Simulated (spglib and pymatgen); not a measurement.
```cif
data_Cr2S8V4
_chemical_formula_sum 'V4 Cr2 S8'
_space_group_name_H-M_alt 'C2/m'
_space_group_IT_number 12
_space_group_name_Hall '-C 2y'
_cell_length_a 12.52182
_cell_length_b 3.28989
_cell_length_c 5.84622
_cell_angle_alpha 90.000
_cell_angle_beta 115.119
_cell_angle_gamma 90.000
loop_
_atom_site_label
_atom_site_type_symbol
_atom_site_symmetry_multiplicity
_atom_site_Wyckoff_symbol
_atom_site_fract_x
_atom_site_fract_y
_atom_site_fract_z
_atom_site_occupancy
V1 V 4 i 0.25889 0.00000 0.31832 1
Cr1 Cr 2 a 0.00000 0.00000 0.00000 1
S1 S 4 i 0.36051 0.00000 0.01717 1
S2 S 4 i 0.11069 0.00000 0.45191 1
```

**Question.** Decompose the zone-centre vibrations into irreducible representations and say which are IR or Raman active.

**Answer.** Point group 2/m, 7 atoms in the primitive cell, 21 modes. Γ = 6Ag + 3Bg + 4Au + 8Bu. Acoustic: Au + 2Bu. IR active: 3Au + 6Bu. Raman active: 6Ag + 3Bg. Silent: none. (Labels as in phonopy's character tables, standard setting.)

Coordinates from mp-1078077 of the Materials Project (computed, not measured). Analysis: spglib and pymatgen, 0.01 Å.
